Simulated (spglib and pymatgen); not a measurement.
This cell was written in a non-standard basis with a shifted origin.

```cif
data_B2Gd2Ni8
_chemical_formula_sum 'B2 Gd2 Ni8'
_space_group_name_H-M_alt 'P 1'
_space_group_IT_number 1
_cell_length_a 6.96987
_cell_length_b 11.12408
_cell_length_c 8.58106
_cell_angle_alpha 83.385
_cell_angle_beta 35.685
_cell_angle_gamma 51.203
loop_
_space_group_symop_operation_xyz
  'x, y, z'
loop_
_atom_site_label
_atom_site_type_symbol
_atom_site_fract_x
_atom_site_fract_y
_atom_site_fract_z
_atom_site_occupancy
B1 B 0.69047 0.97600 0.19331 1
B2 B 0.35714 0.30934 0.19331 1
Gd1 Gd 0.02380 0.64267 0.19331 1
Gd2 Gd 0.52380 0.64267 0.19331 1
Ni1 Ni 0.73113 0.14267 0.19331 1
Ni2 Ni 0.85714 0.30934 0.19331 1
Ni3 Ni 0.31647 0.64267 0.69331 1
Ni4 Ni 0.19047 0.97600 0.19331 1
Ni5 Ni 0.23113 0.14267 0.69331 1
Ni6 Ni 0.81647 0.14267 0.69331 1
Ni7 Ni 0.31647 0.14267 0.19331 1
Ni8 Ni 0.73113 0.64267 0.69331 1
```

Problem. Determine the space group and list the independent atoms.

Solution. Hexagonal, point group 6/mmm, Pearson symbol hP12; the primitive cell holds 12 atoms. Sites, in one of the equivalent choices of origin:

Space group P6/mmm (No. 191); a = b = 5.0055 Å, c = 6.9699 Å, α = β = 90.00°, γ = 120.00°

```tsv
atom	site	symmetry	x	y	z
Gd	1a	6/mmm	0.0000	0.0000	0.0000
Gd	1b	6/mmm	0.0000	0.0000	0.5000
Ni	2c	-6m2	0.3333	0.6667	0.0000
Ni	6i	2mm	0.5000	0.5000	0.2927
B	2d	-6m2	0.3333	0.6667	0.5000
```

Structure: Materials Project mp-1102948, relaxed with DFT. (spglib and pymatgen; tolerance 0.01 Å.)
